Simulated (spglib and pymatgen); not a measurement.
This cell was written in a non-standard basis with a shifted origin.

```
CELL_PARAMETERS angstrom
      0.00000     2.83967    -4.42222
      0.00000     2.83967     8.84443
      4.91846     0.00000     0.00000
ATOMIC_POSITIONS crystal
  Co 0.55619 0.73958 0.01344
  Co 0.05619 0.98958 0.26344
  Co 0.55619 0.73958 0.51344
  Co 0.55619 0.23958 0.01344
  Co 0.55619 0.23958 0.51344
  Co 0.05619 0.48958 0.76344
  Ni 0.55619 0.98958 0.26344
  Ni 0.55619 0.48958 0.76344
  Tb 0.17536 0.87041 0.76344
  Tb 0.17536 0.37041 0.26344
  Tb 0.93702 0.60875 0.26344
  Tb 0.93702 0.10875 0.76344
```

Problem. Reduce this cell to its standard setting and name the space group.

Solution. Trigonal, point group -3m, Pearson symbol hR6; the primitive cell holds 6 atoms. Sites, in one of the equivalent choices of origin:

Space group R-3m, hexagonal axes (No. 166); a = b = 4.9185 Å, c = 13.2667 Å, α = β = 90.00°, γ = 120.00°

```csv
atom,site,symmetry,x,y,z
Tb,6c,3m,0.0000,0.0000,0.1192
Co,9e,.2/m,0.0000,0.5000,0.0000
Ni,3b,-3m,0.0000,0.0000,0.5000
```

Structure: Materials Project mp-1217693, relaxed with DFT. By spglib and pymatgen, symprec 0.01 Å.
